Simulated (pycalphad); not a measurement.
Source of the numbers: pycalphad with the COST 507 light-alloy database (1999); pressure 1 atm. These are 1990s assessments: newer ones move some temperatures and phases. Amounts are mole fractions of atoms. Kinetics are ignored, which matters at the lower temperatures.

Problem. Give the equilibrium state of Al-0.6337Cu-0.1975Mg (wt.%) at 525 K.

Solution. FCC_A1, fraction 0.995, with 0.25 Cu, 0.20 Mg wt.%; ALCU_THETA, fraction 0.005, with 54.0 Cu, no Mg wt.%.

Problem. Give the equilibrium state of Al-0.6337Cu-0.1975Mg (wt.%) at 400 K.

Solution. FCC_A1, fraction 0.991, with 0.02 Cu, 0.05 Mg wt.%; SPHASE, fraction 0.006, with 44.8 Cu, 17.1 Mg wt.%; ALCU_THETA, fraction 0.003, with 54.1 Cu, no Mg wt.%.

Database names, with the compositions (at.%) that they take in these runs: ALCU_THETA: Al 67 Cu 33; SPHASE: Al 50 Cu 25 Mg 25. FCC_A1 is fcc. An entry "none" or "no" means that the model of the phase leaves that element out.
